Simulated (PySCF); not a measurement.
CH₈N₂Sn, SMILES [SnH]([NH2])([NH2])[CH3]. The structure is a stationary point at B3LYP-D3(BJ)/def2-SVP. The structure was generated by enumeration; whether it is a known compound was not checked. The def2 effective core potentials stand for the cores of Sn; spin–orbit coupling is left out. Other conformers were not sampled.

Computed equilibrium geometry at B3LYP-D3(BJ)/def2-SVP (PySCF confirms it by a frequency run) as Cartesian coordinates in Å (one conformer of several):
```xyz
12

Sn    -0.0121    -0.1051    -0.2126
C      1.8797    -0.2975     0.8024
N     -1.4109    -1.0573     0.9764
N     -0.2892     1.9137    -0.5626
H     -0.1145    -0.8630    -1.7525
H      1.9456    -1.2882     1.2734
H      1.9700     0.4795     1.5754
H      2.7010    -0.1785     0.0818
H     -2.3577    -1.0205     0.5959
H     -1.4579    -0.6770     1.9230
H     -1.1485     2.1224    -1.0729
H     -0.3103     2.4699     0.2935
```
Charge 0, spin multiplicity 1.
